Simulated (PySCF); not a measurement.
Gas-phase reaction: W2O6 → 2 WO3

Energies from PySCF, thermal terms from the rigid-rotor harmonic-oscillator model, ideal gas at 1 bar. † marks an energy on the PBE0/def2-TZVP geometry and frequencies; other levels use their own. MP2 freezes the core. All species are closed-shell singlets. B3LYP is the form with VWN-RPA correlation. W: scalar-relativistic def2 core potential, no spin-orbit coupling. W2O6: computed as isolated molecules; such fragments, hydroxides, amides, oligomers or adducts are transient or little studied in the gas. MP2 isn't extrapolated to the basis-set limit.

| level | ΔH°(298 K), kJ |
|---|---|
| B3LYP/def2-TZVP† | ? |
| M06-2X/def2-TZVP† | ? |
| MP2/def2-TZVPP† | 503 |
| PBE/def2-TZVP† | ? |
| PBE0/def2-TZVP | 518 |
| ωB97M-V/def2-TZVP† | 556 |
| ωB97X-V/def2-TZVP† | 559 |

Q: Complete the blanks.

A: 
- B3LYP/def2-TZVP†, ΔH°(298 K), kJ: 493
- M06-2X/def2-TZVP†, ΔH°(298 K), kJ: 556
- PBE/def2-TZVP†, ΔH°(298 K), kJ: 467
